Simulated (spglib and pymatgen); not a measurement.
**HfB₂O₅ structure problem**

Space group P2₁/c (No. 14); a = 4.3727 Å, b = 6.8892 Å, c = 8.9593 Å, α = 90.00°, β = 90.62°, γ = 90.00°

```csv
atom,site,symmetry,x,y,z
Hf,4e,1,0.0008,0.6119,0.1705
B,4e,1,0.5360,0.4131,0.3332
B,4e,1,0.4731,0.2713,0.0762
O,4e,1,0.3290,0.1052,0.1508
O,4e,1,0.2306,0.4035,0.0317
O,4e,1,0.6966,0.3450,0.1914
O,4e,1,0.2123,0.4096,0.3201
O,4e,1,0.3464,0.7776,0.0553
```

Problem. List the spots of the zero-order Laue zone for the beam along [010].

Solution. one of each Friedel pair, out to 0.71 1/Å (kinematic intensities, thin crystal, no double diffraction; above 0.5 % of the strongest):

```tsv
hkl	g (1/Å)	d (Å)	I (%)
002	0.223	4.479	65
100	0.229	4.372	32
1 0 -2	0.318	3.146	28
102	0.321	3.112	80
004	0.446	2.240	32
200	0.457	2.186	32
1 0 -4	0.499	2.002	14
104	0.504	1.985	52
2 0 -2	0.507	1.973	58
202	0.511	1.956	0.9
2 0 -4	0.636	1.573	23
204	0.643	1.556	12
006	0.670	1.493	100
300	0.686	1.457	57
1 0 -6	0.705	1.418	39
106	0.710	1.408	40
```

Structure: Materials Project mp-559617, relaxed with DFT. Analysis: spglib and pymatgen, 0.01 Å.
